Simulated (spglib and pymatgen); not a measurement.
# Sm structure problem

The cell below is in an arbitrary setting: basis, origin, orientation and order of atoms are not standard.

```
Sm
1.0
    3.69867     0.00000     5.79921
    3.69867     0.00000     0.00000
   -1.84933     3.20314     0.00000
Sm
2
Cartesian
  3.94018   1.91115   2.21779
  5.78949   0.84345   5.11740
```

Q: What is the symmetry of this crystal? Give space group, standard cell and sites.

A: Hexagonal, point group 6/mmm, Pearson symbol hP2, hcp (Mg type) structure; the primitive cell holds 2 atoms. Sites, in one of the equivalent choices of origin:

Space group P6₃/mmc (No. 194); a = b = 3.699 Å, c = 5.799 Å, α = β = 90.00°, γ = 120.00°

```
atom  site  symmetry       x       y       z
----  ----  --------  ------  ------  ------
Sm      2c      -6m2  0.3333  0.6667  0.2500
```

The structure is the DFT-relaxed one (GGA, GGA+U or r2SCAN) of Materials Project entry mp-68. Worked out with spglib and pymatgen to 0.01 Å.
